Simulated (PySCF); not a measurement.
Gas-phase reaction: 2 WF6 + 3 NH2 = 2 WF4NH + 4 HF + N

Energies from PySCF (xtb for GFN2), thermal terms from the rigid-rotor harmonic-oscillator model, ideal gas at 1 bar. † marks an energy on the PBE0/def2-TZVP geometry and frequencies; other levels use their own. CCSD(T) freezes the core. Open shells (unrestricted): NH2 (multiplicity 2), N (multiplicity 4); the rest are closed-shell singlets. GFN2 has no spin-polarisation term. B3LYP is the form with VWN-RPA correlation. W: scalar-relativistic def2 core potential, no spin-orbit coupling. WF4NH: computed as isolated molecules; such fragments, hydroxides, amides, oligomers or adducts are transient or little studied in the gas. CCSD(T) isn't extrapolated to the basis-set limit. The harmonic model lacks anharmonicity and excited electronic states, which grow with temperature; levels with a mode under 35 cm⁻¹ are left out. Soft modes under 120 cm⁻¹ make the harmonic entropy rough for WF4NH. Warning, large T1 diagnostic: WF6 (CCSD(T)/def2-SVP†).

ΔH° and ΔS° at 298 K: B3LYP/def2-TZVP† 134 kJ, 253 J/K; CCSD(T)/def2-SVP† 26 kJ, 253 J/K; GFN2-xTB 949 kJ, 236 J/K; HF/def2-TZVP† 39 kJ, 253 J/K.

Question: With the heat capacities included, give log10 K (1 bar) at 600, 1200, 1400, 1800, 2500 K from B3LYP/def2-TZVP†, CCSD(T)/def2-SVP†, GFN2-xTB, HF/def2-TZVP†.

Answer: 
```csv
T (K),B3LYP/def2-TZVP†,CCSD(T)/def2-SVP†,GFN2-xTB,HF/def2-TZVP†
600,1.7,11.1,-70.3,9.9
1200,7.8,12.5,-29.0,11.9
1400,8.6,12.7,-23.1,12.2
1800,9.8,12.9,-15.2,12.5
2500,10.9,13.1,-7.5,12.8
```
